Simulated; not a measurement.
Planning a run of the program on GaAs (F-43m). The input:

```yaml
crystal:
  lattice:
    - [0.0, 2.82685, 2.82685]
    - [2.82685, 0.0, 2.82685]
    - [2.82685, 2.82685, 0.0]
  atoms:
    - { symbol: Ga, position: [0.0, 0.0, 0.0] }
    - { symbol: As, position: [0.25, 0.25, 0.25] }
kpoints:
  mp_grid: { grid: [8, 8, 8] }
hamiltonian:
  xc: pbe
scf:
  occupations: { method: fixed }
gw:
  n_empty_bands: 30
  ecut_chi: 110
  qp_bands: [v1, c1]
  qp_kpoints: []
  bse:
    transition_bands: [v3, c2]
    qp_source: scissors
    spin: singlet
    broadening: 0.05
    e_max: 4
    de: 0.05
    n_excitons: 8
    scissors: 0.713
```

```sh
dft run input.yaml --threads 3 --pin off --max-ram 92160MiB --backend cuda --events-out ev --progress --plain --runs-dir out --devices 1 --max-vram 13GiB  # rebuilt from the run's record
```

Estimate wall time and host memory on 1 × NVIDIA H100 80GB HBM3 (shared by 6 runs) with 3 threads of AMD EPYC 7R13 (Zen 3), shared host.

It took 32 s; on shared hardware allow 16 s to 64 s. Peak host memory was 1.4 GiB. The sizes that set the cost: 893 plane waves a state, 29 irreducible k points, 44 bands summed, 113 plane waves in the screening, 3162 rows in the electron-hole matrix and 6 SCF cycles.

The kernel grows as the square of the matrix size, and full diagonalisation as its cube.

[Paths, hosts, dates, memory and timing lines, banners, echoed tables and standing remarks are left out of the program output.]

[Logs are printed without paths, hosts, clocks, repeated set-up lines and the standing remarks that a program may print on its own settings, such as how far it seeks lower states.]

[Runs of the session that timed out or met a known fault of the program may be left out.]

[Cells called generated may have been cut or substituted from an entry of the Crystallography Open Database or the Materials Project.]

[Hosts, paths, dates, database ids (printed as entryN), source tags and the programs' standing remarks are cut or masked in the printed files.]
